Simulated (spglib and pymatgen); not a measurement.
Space group P4/mbm (No. 127); a = b = 7.518 Å, c = 3.617 Å, α = β = γ = 90.00°

```json
[
 {"atom": "Tm", "site": "4h", "symmetry": "m.2m", "x": "0.3305", "y": "0.1695", "z": "0.5000"},
 {"atom": "Mg", "site": "2a", "symmetry": "4/m..", "x": "0.0000", "y": "0.0000", "z": "0.0000"},
 {"atom": "Cu", "site": "4g", "symmetry": "m.2m", "x": "0.1220", "y": "0.3780", "z": "0.0000"}
]
```

Q: List all atoms of the conventional cell.

A: 10 atoms, in fractional coordinates:

| atom | x | y | z |
|---|---|---|---|
| Tm | 0.1695 | 0.6695 | 0.5000 |
| Tm | 0.3305 | 0.1695 | 0.5000 |
| Tm | 0.6695 | 0.8305 | 0.5000 |
| Tm | 0.8305 | 0.3305 | 0.5000 |
| Mg | 0.0000 | 0.0000 | 0.0000 |
| Mg | 0.5000 | 0.5000 | 0.0000 |
| Cu | 0.1220 | 0.3780 | 0.0000 |
| Cu | 0.3780 | 0.8780 | 0.0000 |
| Cu | 0.6220 | 0.1220 | 0.0000 |
| Cu | 0.8780 | 0.6220 | 0.0000 |

The structure is the DFT-relaxed one (GGA, GGA+U or r2SCAN) of Materials Project entry mp-1205970. By spglib and pymatgen, symprec 0.01 Å.
